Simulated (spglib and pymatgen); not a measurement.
Y3Ni13B2 structure problem

```
Y3Ni13B2
1.0
    4.93261     0.00000     0.00000
   -2.46631     4.27177     0.00000
    0.00000     0.00000    10.85196
Y Ni B
3 13 2
Direct
  0.00000   0.00000   0.67170
  0.00000   0.00000   0.32830
  0.00000   0.00000   0.00000
  0.50000   0.00000   0.86622
  0.50000   0.00000   0.13378
  0.50000   0.50000   0.86622
  0.50000   0.50000   0.13378
  0.00000   0.50000   0.86622
  0.00000   0.50000   0.13378
  0.33333   0.66667   0.68173
  0.66667   0.33333   0.31827
  0.66667   0.33333   0.68173
  0.33333   0.66667   0.31827
  0.50000   0.00000   0.50000
  0.50000   0.50000   0.50000
  0.00000   0.50000   0.50000
  0.33333   0.66667   0.00000
  0.66667   0.33333   0.00000
```

Give the reciprocal lattice vectors (with 2π) and the volume of the Brillouin zone.

rows in 1/Å:
```
1.2738  0.7354  0.0000
0.0000  1.4709  0.0000
0.0000  0.0000  0.5790
```

Zone volume 1.085 Å⁻³.

Reduce the Γ-centred 5×5×2 Monkhorst–Pack mesh by symmetry and time reversal: how many points are left?

10 of 50.

Coordinates from mp-567863 of the Materials Project (computed, not measured). (spglib and pymatgen; tolerance 0.01 Å.)
